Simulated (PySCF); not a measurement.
Gas-phase reaction: SiHCl + SiH3Cl ⇌ 2 SiH2Cl

Energies from PySCF, thermal terms from the rigid-rotor harmonic-oscillator model, ideal gas at 1 bar. † marks an energy on the PBE0/def2-TZVP geometry and frequencies. MP2 freezes the core. Open shells (unrestricted): SiH2Cl (multiplicity 2); the rest are closed-shell singlets. SiHCl, SiH2Cl: computed as isolated molecules; such fragments, hydroxides, amides, oligomers or adducts are transient or little studied in the gas. MP2 isn't extrapolated to the basis-set limit; its ΔH°(298 K) is 116.1 kJ in def2-SVP and 122.9 kJ in def2-TZVPP. The harmonic model lacks anharmonicity and excited electronic states, which grow with temperature; levels with a mode under 35 cm⁻¹ are left out.

ΔH° and ΔS° at 298 K: HF/def2-TZVP† 64 kJ, 22 J/K; MP2/def2-SVP† 116 kJ, 22 J/K; PBE/def2-TZVP† 111 kJ, 22 J/K.

Question: With the heat capacities included, give log10 K (1 bar) at 500, 600, 800, 1400, 1600 K from HF/def2-TZVP†, MP2/def2-SVP†, PBE/def2-TZVP†.

Answer: 
```tsv
T (K)	HF/def2-TZVP†	MP2/def2-SVP†	PBE/def2-TZVP†
500	-5.5	-10.9	-10.4
600	-4.4	-8.9	-8.4
800	-3.0	-6.4	-6.0
1400	-1.2	-3.1	-2.9
1600	-0.9	-2.5	-2.4
```
